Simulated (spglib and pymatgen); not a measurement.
**CsAgCl2 in Cmcm**

Space group Cmcm (No. 63); a = 4.421 Å, b = 19.289 Å, c = 5.641 Å, α = β = γ = 90.00°

```
atom  site  symmetry       x       y       z
----  ----  --------  ------  ------  ------
Cs      4c       m2m  0.0000  0.5845  0.2500
Ag      4c       m2m  0.0000  0.2006  0.7500
Cl      4c       m2m  0.0000  0.2251  0.2500
Cl      4c       m2m  0.0000  0.0691  0.7500
```

In the conventional cell, repeated periodically, the Cl atom at (0.0000, 0.2251, 0.2500) of the first cell is removed; no atom relaxes.

### Question
What space group results, and how do the sites split?

### Answer
Orthorhombic, point group mm2 (order 4, from 8), Pearson symbol oP15. (No energy is implied.) Sites in one of the equivalent settings:

Space group Pmm2 (No. 25); a = 4.4205 Å, b = 5.6415 Å, c = 19.2887 Å, α = β = γ = 90.00°

```
atom  site  symmetry       x       y       z
----  ----  --------  ------  ------  ------
Cs      1b       mm2  0.0000  0.5000  0.4155
Cs      1c       mm2  0.5000  0.0000  0.0845
Ag      1b       mm2  0.0000  0.5000  0.2006
Ag      1c       mm2  0.5000  0.0000  0.2994
Cl      1d       mm2  0.5000  0.5000  0.2749
Cl      1a       mm2  0.0000  0.0000  0.2251
Cl      1b       mm2  0.0000  0.5000  0.0691
Cl      1c       mm2  0.5000  0.0000  0.4309
Cs      1d       mm2  0.5000  0.5000  0.9155
Cs      1a       mm2  0.0000  0.0000  0.5845
Ag      1d       mm2  0.5000  0.5000  0.7006
Ag      1a       mm2  0.0000  0.0000  0.7994
Cl      1c       mm2  0.5000  0.0000  0.7251
Cl      1d       mm2  0.5000  0.5000  0.5691
Cl      1a       mm2  0.0000  0.0000  0.9309
```

Structure: Materials Project mp-542772, relaxed with DFT. Analysis: spglib and pymatgen, 0.01 Å.
